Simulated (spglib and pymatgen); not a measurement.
Ho5Rh3 in P6₃/mcm

Space group P6₃/mcm (No. 193); a = b = 8.1794 Å, c = 6.2444 Å, α = β = 90.00°, γ = 120.00°

```tsv
atom	site	symmetry	x	y	z
Ho	6g	m2m	0.2538	0.2538	0.7500
Ho	4d	3.2	0.3333	0.6667	0.0000
Rh	6g	m2m	0.3956	0.3956	0.2500
```

**Question.** Expand the sites to the full conventional cell.

**Answer.** 16 atoms, in fractional coordinates:

| atom | x | y | z |
|---|---|---|---|
| Ho | 0.0000 | 0.2538 | 0.2500 |
| Ho | 0.0000 | 0.7462 | 0.7500 |
| Ho | 0.2538 | 0.0000 | 0.2500 |
| Ho | 0.2538 | 0.2538 | 0.7500 |
| Ho | 0.7462 | 0.0000 | 0.7500 |
| Ho | 0.7462 | 0.7462 | 0.2500 |
| Ho | 0.3333 | 0.6667 | 0.0000 |
| Ho | 0.3333 | 0.6667 | 0.5000 |
| Ho | 0.6667 | 0.3333 | 0.0000 |
| Ho | 0.6667 | 0.3333 | 0.5000 |
| Rh | 0.0000 | 0.3956 | 0.7500 |
| Rh | 0.0000 | 0.6044 | 0.2500 |
| Rh | 0.3956 | 0.0000 | 0.7500 |
| Rh | 0.3956 | 0.3956 | 0.2500 |
| Rh | 0.6044 | 0.0000 | 0.2500 |
| Rh | 0.6044 | 0.6044 | 0.7500 |

Structure: Materials Project mp-30734, relaxed with DFT. Worked out with spglib and pymatgen to 0.01 Å.
